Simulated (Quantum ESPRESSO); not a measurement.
# Collinear magnetic orders of TmIr with Quantum ESPRESSO

Does TmIr prefer parallel or opposed moments?

Method: PBE with U = 6 eV on Tm f (atomic projectors); plane waves with SSSP 1.3 efficiency PBE potentials, no spin-orbit coupling, in Quantum ESPRESSO 7.5.

## Step 1: Starting point

The structure is cubic, space group Pm-3m (No. 221). The conventional cell has a = 3.353 Å, b = 3.353 Å, c = 3.353 Å, α = 90.00°, β = 90.00°, γ = 90.00°. Tm has 8 Ir at 2.90 Å nearest. Nearest to Ir lie 8 Tm at 2.90 Å. Farther neighbours are not listed.

Coordinates:

```cif
data_structure
_symmetry_space_group_name_H-M 'P 1'
_symmetry_Int_Tables_number 1
_cell_length_a 3.3530
_cell_length_b 3.3530
_cell_length_c 3.3530
_cell_angle_alpha 90.000
_cell_angle_beta 90.000
_cell_angle_gamma 90.000
_cell_volume 37.70
loop_
_atom_site_label
_atom_site_type_symbol
_atom_site_fract_x
_atom_site_fract_y
_atom_site_fract_z
_atom_site_occupancy
Tm1 Tm 0.50000 0.50000 0.50000 1
Ir2 Ir 0.00000 0.00000 0.00000 1
```

The cell comes from the Crystallography Open Database.

The settings of this session are cheaper than careful work needs (see the inputs), so it shows what such settings give, not the properties of the crystal.

## Step 2: Run 1, typed as ferro +

The signs are those of the starting moments on the seeded atoms, the atoms that are given a moment.

Contents of pw.in:

```
&CONTROL
  calculation = 'scf'
  prefix = 'pwscf'
  outdir = './tmp'
  pseudo_dir = './pseudo'
  disk_io = 'nowf'
/
&SYSTEM
  ibrav = 0
  nat = 2
  ntyp = 2
  ecutwfc = 50
  nbnd = 27
  occupations = 'smearing'
  smearing = 'fd'
  degauss = 0.02204959
  nspin = 2
  starting_magnetization(1) = 0.087
  starting_magnetization(2) = 0
/
&ELECTRONS
  conv_thr = 4d-09
  electron_maxstep = 150
  mixing_beta = 0.3
  diagonalization = 'paro'
/
ATOMIC_SPECIES
Tm    168.9342 Tm.paw.z_23.atompaw.wentzcovitch.v1.2.upf
Ir    192.2170 Ir_pbe_v1.2.uspp.F.UPF
CELL_PARAMETERS bohr
   6.3362516959    0.0000000000    0.0000000000
   0.0000000000    6.3362516959    0.0000000000
   0.0000000000    0.0000000000    6.3362516959
ATOMIC_POSITIONS crystal
Tm      0.5000000000    0.5000000000    0.5000000000
Ir      0.0000000000    0.0000000000    0.0000000000
K_POINTS automatic
8 8 8 0 0 0
HUBBARD {atomic}
U Tm-4f 6.0000
```

Launch:

```sh
OMP_NUM_THREADS=1 mpirun -n 2 pw.x -nk 2 -in pw.in > pw.out
```

The program printed:

```text
Program PWSCF v.7.5 starts

     file Tm.paw.z_23.atompaw.wentzcovitch.v1.2.upf: wavefunction(s)  6S 0P 5D 0D 4F 0F renormalized
     Message from routine setup:
     using ibrav=0 with symmetry is DISCOURAGED, use correct ibrav instead

     K-points division:     npool     =       2
     Subspace diagonalization in iterative solution of the eigenvalue problem:

     G-vector sticks info
     --------------------
     sticks:   dense  smooth     PW     G-vecs:    dense   smooth      PW
     Sum         641     641    193                12149    12149    2103

     Using Slab Decomposition

     bravais-lattice index     =            0
     lattice parameter (alat)  =       6.3363  a.u.
     unit-cell volume          =     254.3884 (a.u.)^3
     number of atoms/cell      =            2
     number of atomic types    =            2
     number of electrons       =        38.00
     number of Kohn-Sham states=           27
     kinetic-energy cutoff     =      50.0000  Ry
     charge density cutoff     =     200.0000  Ry
     scf convergence threshold =      4.0E-09
     mixing beta               =       0.3000
     number of iterations used =            8  plain     mixing
     Exchange-correlation= SLA  PW   PBE  PBE
                           (   1   4   3   4   0   0   0)
     Hubbard projectors: atomic
     Hubbard parameters of DFT+U (Dudarev formulation) in eV:
     U(Tm-4f) =  6.0000

     Internal variables: lda_plus_u =T, lda_plus_u_kind = 0

     Internal variables: orbital_resolved =F, hub_pot_fix =F, apply_U = F

     celldm(1)=   6.336252  celldm(2)=   0.000000  celldm(3)=   0.000000
     celldm(4)=   0.000000  celldm(5)=   0.000000  celldm(6)=   0.000000

     crystal axes: (cart. coord. in units of alat)
               a(1) = (   1.000000   0.000000   0.000000 )
               a(2) = (   0.000000   1.000000   0.000000 )
               a(3) = (   0.000000   0.000000   1.000000 )

     reciprocal axes: (cart. coord. in units 2 pi/alat)
               b(1) = (  1.000000  0.000000  0.000000 )
               b(2) = (  0.000000  1.000000  0.000000 )
               b(3) = (  0.000000  0.000000  1.000000 )

     PseudoPot. # 1 for Tm read from file:
     Tm.paw.z_23.atompaw.wentzcovitch.v1.2.upf
     Pseudo is Projector augmented-wave + core cor, Zval = 23.0
     Generated using ATOMPAW code
     Shape of augmentation charge: BESSEL
     Using radial grid of 1116 points,  8 beta functions with:
                l(1) =   0
                l(2) =   0
                l(3) =   1
                l(4) =   1
                l(5) =   2
                l(6) =   2
                l(7) =   3
                l(8) =   3
     Q(r) pseudized with 0 coefficients

     PseudoPot. # 2 for Ir read from file:
     Ir_pbe_v1.2.uspp.F.UPF
     Pseudo is Ultrasoft + core correction, Zval = 15.0
     Generated by new atomic code, or converted to UPF format
     Using radial grid of  983 points,  7 beta functions with:
                l(1) =   0
                l(2) =   0
                l(3) =   1
                l(4) =   1
                l(5) =   1
                l(6) =   2
                l(7) =   2
     Q(r) pseudized with  8 coefficients,  rinner =    1.400   1.400   1.400
                                                       1.400   1.400

     atomic species   valence    mass     pseudopotential
     Tm               23.00   168.93420     Tm( 1.00)
     Ir               15.00   192.21700     Ir( 1.00)

     Starting magnetic structure
     atomic species   magnetization
     Tm              0.087
     Ir              0.000

     48 Sym. Ops., with inversion, found

   Cartesian axes

     site n.     atom                  positions (alat units)
         1        Tm     tau(   1) = (   0.5000000   0.5000000   0.5000000  )
         2        Ir     tau(   2) = (   0.0000000   0.0000000   0.0000000  )

     number of k points=    35  Fermi-Dirac smearing, width (Ry)=  0.0220
                       cart. coord. in units 2pi/alat
        k(    1) = (   0.0000000   0.0000000   0.0000000), wk =   0.0019531
        k(    2) = (   0.0000000   0.0000000   0.1250000), wk =   0.0117188
        k(    3) = (   0.0000000   0.0000000   0.2500000), wk =   0.0117188
        k(    4) = (   0.0000000   0.0000000   0.3750000), wk =   0.0117188
        k(    5) = (   0.0000000   0.0000000  -0.5000000), wk =   0.0058594
        [... 30 further k-points ...]

     Dense  grid:    12149 G-vectors     FFT dimensions: (  30,  30,  30)

     Generating pointlists ...
     new r_m :   0.3572 (alat units)  2.2635 (a.u.) for type    1
     new r_m :   0.3572 (alat units)  2.2635 (a.u.) for type    2

     Initial potential from superposition of free atoms

     starting charge      37.4956, renormalised to      38.0000

     negative rho (up, down):  1.751E-01 1.753E-01

     STARTING HUBBARD OCCUPATIONS:

     =================== HUBBARD OCCUPATIONS ===================
     ------------------------ ATOM    1 ------------------------
     Tr[ns(  1)] (up, down, total) =   7.00000  5.00000 12.00000
     Atomic magnetic moment for atom   1 =   2.00000
     [... lines left out ...]
     Number of occupied Hubbard levels =   12.0000

     Atomic wfc used for Hubbard projectors are NOT orthogonalized

     Starting wfcs are   44 randomized atomic wfcs
     Checking if some PAW data can be deallocated...

     Self-consistent Calculation

     iteration #  1     ecut=    50.00 Ry     beta= 0.30
     ParO style diagonalization
     ethr =  1.00E-02,  avg # of iterations =  4.8

     =================== HUBBARD OCCUPATIONS ===================
     ------------------------ ATOM    1 ------------------------
     Tr[ns(  1)] (up, down, total) =   6.98855  6.78625 13.77480
     Atomic magnetic moment for atom   1 =   0.20230
     [... lines left out ...]
     Number of occupied Hubbard levels =   13.7748

     negative rho (up, down):  1.557E-01 1.555E-01

     total energy              =   -1126.52094879 Ry
     estimated scf accuracy    <       3.45817120 Ry

     total magnetization       =     0.47 Bohr mag/cell
     absolute magnetization    =     0.48 Bohr mag/cell

     iteration #  2     ecut=    50.00 Ry     beta= 0.30
     ParO style diagonalization
     ethr =  9.10E-03,  avg # of iterations =  7.7

     negative rho (up, down):  1.564E-01 1.557E-01

     total energy              =   -1124.12864105 Ry
     estimated scf accuracy    <      43.82143468 Ry

     total magnetization       =     2.99 Bohr mag/cell
     absolute magnetization    =     3.05 Bohr mag/cell

     iteration #  3     ecut=    50.00 Ry     beta= 0.30
     ParO style diagonalization
     ethr =  9.10E-03,  avg # of iterations =  6.3

     negative rho (up, down):  1.561E-01 1.553E-01

     total energy              =   -1127.87112133 Ry
     estimated scf accuracy    <       0.76375182 Ry

     total magnetization       =     0.39 Bohr mag/cell
     absolute magnetization    =     0.39 Bohr mag/cell

     [... further iterations left out ...]

     iteration # 19     ecut=    50.00 Ry     beta= 0.30
     ParO style diagonalization
     ethr =  1.24E-08,  avg # of iterations =  3.7

     negative rho (up, down):  1.557E-01 1.524E-01

     total energy              =   -1128.00946888 Ry
     estimated scf accuracy    <       0.00000480 Ry

     total magnetization       =     1.48 Bohr mag/cell
     absolute magnetization    =     1.51 Bohr mag/cell

     iteration # 20     ecut=    50.00 Ry     beta= 0.30
     ParO style diagonalization
     ethr =  1.24E-08,  avg # of iterations =  2.7

     negative rho (up, down):  1.557E-01 1.524E-01

     total energy              =   -1128.00947137 Ry
     estimated scf accuracy    <       0.00000007 Ry

     total magnetization       =     1.48 Bohr mag/cell
     absolute magnetization    =     1.51 Bohr mag/cell

     iteration # 21     ecut=    50.00 Ry     beta= 0.30
     ParO style diagonalization
     ethr =  1.86E-10,  avg # of iterations =  6.4

     negative rho (up, down):  1.557E-01 1.524E-01

     total energy              =   -1128.00947141 Ry
     estimated scf accuracy    <       0.00000056 Ry

     total magnetization       =     1.48 Bohr mag/cell
     absolute magnetization    =     1.51 Bohr mag/cell

     iteration # 22     ecut=    50.00 Ry     beta= 0.30
     ParO style diagonalization
     ethr =  1.86E-10,  avg # of iterations =  4.9

     negative rho (up, down):  1.557E-01 1.524E-01

     Magnetic moment per site  (integrated on atomic sphere of radius R)
     atom   1 (R=0.357)  charge= 20.9848  magn=  1.3872
     atom   2 (R=0.357)  charge= 13.4051  magn=  0.1014

     End of self-consistent calculation

     =================== HUBBARD OCCUPATIONS ===================
     ------------------------ ATOM    1 ------------------------
     Tr[ns(  1)] (up, down, total) =   6.98333  5.62022 12.60355
     Atomic magnetic moment for atom   1 =   1.36311
     [... lines left out ...]
     Number of occupied Hubbard levels =   12.6036

     [... lines left out ...]
     the Fermi energy is    19.3898 ev

!    total energy              =   -1128.00947145 Ry
     estimated scf accuracy    <          1.3E-09 Ry
     smearing contrib. (-TS)   =      -0.09484475 Ry
     internal energy E=F+TS    =   -1127.91462670 Ry

     The total energy is F=E-TS. E is the sum of the following terms:
     one-electron contribution =    -275.98101549 Ry
     hartree contribution      =     146.77435252 Ry
     xc contribution           =     -86.21620104 Ry
     ewald contribution        =    -424.96072571 Ry
     Hubbard energy            =       0.24782045 Ry
     one-center paw contrib.   =    -487.77885742 Ry

     total magnetization       =     1.48 Bohr mag/cell
     absolute magnetization    =     1.51 Bohr mag/cell

     convergence has been achieved in  22 iterations

=------------------------------------------------------------------------------=
   JOB DONE.
=------------------------------------------------------------------------------=
```

Wall time 1.8 min (2 MPI ranks of Arm Neoverse V1, shared host); peak memory 0.35 GiB.

Spin moment in the atom's sphere by atom:

```tsv
atom	spin moment in the atom's sphere (μB)
Tm1	1.39
Ir2	0.10
```

Numbers from this step:

- smearing term TS: 1.290 eV
- magnetization: 1.479 μB
- absolute magnetization: 1.512 μB
- final state: ferromagnetic

## Step 3: Run 2, typed as antiferro q=(0,1/2,1/2) +−

The cell is doubled to 4 atoms to hold this order. The wavevector q is in fractions of the reciprocal vectors of the crystal's primitive cell, as the cells of these inputs are built from it; moments change sign between cells as cos(2π q·R).

Contents of pw.in:

```
&CONTROL
  calculation = 'scf'
  prefix = 'pwscf'
  outdir = './tmp'
  pseudo_dir = './pseudo'
  disk_io = 'nowf'
/
&SYSTEM
  ibrav = 0
  nat = 4
  ntyp = 3
  ecutwfc = 50
  nbnd = 48
  occupations = 'smearing'
  smearing = 'fd'
  degauss = 0.02204959
  nspin = 2
  starting_magnetization(1) = 0.087
  starting_magnetization(2) = -0.087
  starting_magnetization(3) = 0
/
&ELECTRONS
  conv_thr = 8d-09
  electron_maxstep = 150
  mixing_beta = 0.3
  diagonalization = 'paro'
/
ATOMIC_SPECIES
Tm1   168.9342 Tm.paw.z_23.atompaw.wentzcovitch.v1.2.upf
Tm2   168.9342 Tm.paw.z_23.atompaw.wentzcovitch.v1.2.upf
Ir    192.2170 Ir_pbe_v1.2.uspp.F.UPF
CELL_PARAMETERS bohr
   6.3362516959    0.0000000000    0.0000000000
   0.0000000000   12.6725033917    0.0000000000
   0.0000000000    6.3362516959    6.3362516959
ATOMIC_POSITIONS crystal
Tm1     0.5000000000    0.0000000000    0.5000000000
Tm2     0.5000000000    0.5000000000    0.5000000000
Ir      0.0000000000    0.0000000000    0.0000000000
Ir      0.0000000000    0.5000000000    0.0000000000
K_POINTS automatic
8 4 8 0 0 0
HUBBARD {atomic}
U Tm1-4f 6.0000
U Tm2-4f 6.0000
```

The program printed:

```text
     [... lines left out ...]
Program PWSCF v.7.5 starts
     [... lines left out ...]
     number of atoms/cell      =            4
     [... lines left out ...]
     number of electrons       =        76.00
     number of Kohn-Sham states=           48
     kinetic-energy cutoff     =      50.0000  Ry
     charge density cutoff     =     200.0000  Ry
     scf convergence threshold =      8.0E-09
     [... lines left out ...]
     16 Sym. Ops., with inversion, found ( 8 have fractional translation)
     [... lines left out ...]
     number of k points=    45  Fermi-Dirac smearing, width (Ry)=  0.0220
     [... lines left out ...]
     iteration # 71     ecut=    50.00 Ry     beta= 0.30
     [... lines left out ...]
[key lines of the parts left out:]
total energy              =   -2256.01823149 Ry
total magnetization       =     0.01 Bohr mag/cell
```

Elapsed: 29 min, on 2 MPI ranks; peak memory 0.65 GiB.

Residual by cycle:

cycle, log10 residual and a bar from the least value:
```
        1        1.9 ##############################
        7        1.7 ############################
       14        1.5 ###########################
       20        0.3 ###################
       26       -0.4 ###############
       32       -0.8 ############
       39       -1.8 ######
       45       -2.3 ##
       51       -2.5 #
       57       -2.7 
       64       -2.5 #
       70       -2.6
```

The run was cut off at its time limit.

After 70 cycles the residual stands at 0.0023.

[end of part 1 of 2]

[Logs and program files are shortened in this print: banners, set-up blocks, solver, clock and traceback lines can be left out without a mark of their own.]

[Logs are printed without paths, hosts, clocks, repeated set-up lines and the standing remarks that a program may print on its own settings, such as how far it seeks lower states.]

[Hosts, paths, dates, database ids (printed as entryN), source tags and the programs' standing remarks are cut or masked in the printed files.]

[Where a cell is said to come from a database of computed structures, the database is the Materials Project.]
